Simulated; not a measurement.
System: C$_{2}$H$_{3}$N (charge 0, singlet). SMILES: [C-]#[N+]C
Structure (B3LYP-D3(BJ)/def2-TZVP minimum search):
```xyz
6

C     -1.1048     0.0069    -0.0265
N      0.3127    -0.0019     0.0075
C      1.4768    -0.0092     0.0354
H     -1.4600    -0.6890    -0.7861
H     -1.4990    -0.2921     0.9445
H     -1.4620     1.0085    -0.2642
```

Property: vertical ionisation energy (to the doublet state of charge +1; each state is the SCF solution reached for its spin; the molecule has degenerate orbitals, so one determinant may break the symmetry; the UHF <S^2> is 1.17 for the doublet (pure: 0.75); for the doublet T1 is 0.051), in eV. Valence correlation only, unless marked. Open shells are spin-unrestricted. Spin-orbit coupling is left out. Non-relativistic. CBS(X,Y): correlation extrapolated as X^-3; Hartree-Fock from the larger set. [CCSD(T)-MP2]/basis is that difference in the basis named.

| level | program | vertical ionisation energy (eV) |
|---|---|---|
| SVWN5/def2-TZVPD | unnamed code | 11.34 |
| r2SCAN/def2-TZVPD | unnamed code | 11.10 |
| PBE0/def2-TZVPD | unnamed code | 11.24 |
| BHLYP/def2-TZVPD | unnamed code | 11.34 |
| B2PLYP/def2-TZVPD | unnamed code | 11.31 |
| RI-MP2/aug-cc-pVTZ | unnamed code | 11.92 |

Problem. What does RI-MP2/CBS(aug-cc-pVTZ,aug-cc-pVQZ)+[CCSD(T)-MP2]/aug-cc-pVTZ give?

Solution. 11.43 eV, so RI-MP2/aug-cc-pVTZ differs from it by 0.49 eV.
